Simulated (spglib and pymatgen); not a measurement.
**Ca$_{2}$Pb in Fm-3m**

Space group Fm-3m (No. 225); a = 7.603 Å, b = 7.603 Å, c = 7.603 Å, α = 90.00°, β = 90.00°, γ = 90.00°

| atom | site | symmetry | x | y | z |
|---|---|---|---|---|---|
| Ca | 8c | -43m | 0.2500 | 0.2500 | 0.2500 |
| Pb | 4a | m-3m | 0.0000 | 0.0000 | 0.0000 |

Q: What layers does a cut along (110) meet, and what is the surface unit cell?

A: Surface mesh 5.376 Å × 7.603 Å, angle 90.0°, area 40.88 Å². The stacking repeats (up to a lateral shift) every 2.688 Å. Layers (atoms within 0.1 Å grouped), per mesh:

```
layer  height (Å)   atoms  gap to next (Å)
-----  ----------  ------  ---------------
1            0.00  Ca2 Pb             2.69
```

Coordinates from mp-1009756 of the Materials Project (computed, not measured). Analysis: spglib and pymatgen, 0.01 Å.
